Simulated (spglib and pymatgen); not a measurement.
Space group Cmcm (No. 63); a = 4.5588 Å, b = 10.7745 Å, c = 4.0240 Å, α = β = γ = 90.00°

```json
[
 {"atom": "Ca", "site": "4c", "symmetry": "m2m", "x": "0.0000", "y": "0.6361", "z": "0.2500"},
 {"atom": "Ge", "site": "4c", "symmetry": "m2m", "x": "0.0000", "y": "0.0754", "z": "0.7500"}
]
```

Q: Which lines does a powder of this crystal give with Fe Kα radiation (λ = 1.93735 Å)?

A: Simulated powder pattern, Fe Kα, λ = 1.93735 Å (kinematic, ideal powder, no thermal factors, no anomalous dispersion; the 30 strongest lines at most, above 1 %, up to 2θ = 90°):

```csv
2θ (°),d (Å),I/Imax (%),hkl
20.72,5.387,36,(020)
26.68,4.198,40,(110)
34.97,3.224,4.8,(021)
38.96,2.905,92,(111)
40.16,2.821,21,(130)
42.15,2.694,18,(040)
49.59,2.310,100,(131)
50.30,2.279,35,(200)
51.28,2.238,33,(041)
54.96,2.099,5.7,(220)
57.56,2.012,23,(002)
59.63,1.948,4.2,(150)
61.85,1.885,4.1,(022)
62.73,1.861,2.4,(221)
64.54,1.814,8.1,(112)
65.29,1.796,3.7,(060)
67.66,1.740,8.5,(240)
72.41,1.640,6.1,(061)
72.51,1.638,7.1,(132)
73.87,1.612,6.5,(042)
74.68,1.597,22,(241)
79.91,1.508,18,(202)
80.15,1.505,2.4,(310)
83.25,1.458,16,(170)
83.65,1.453,3.7,(222)
86.74,1.411,3.7,(260)
86.83,1.409,9.4,(311)
87.59,1.400,3.2,(152)
87.60,1.399,2.2,(330)
89.90,1.371,1.3,(171)
```

Structure: Materials Project mp-2360, relaxed with DFT. By spglib and pymatgen, symprec 0.01 Å.
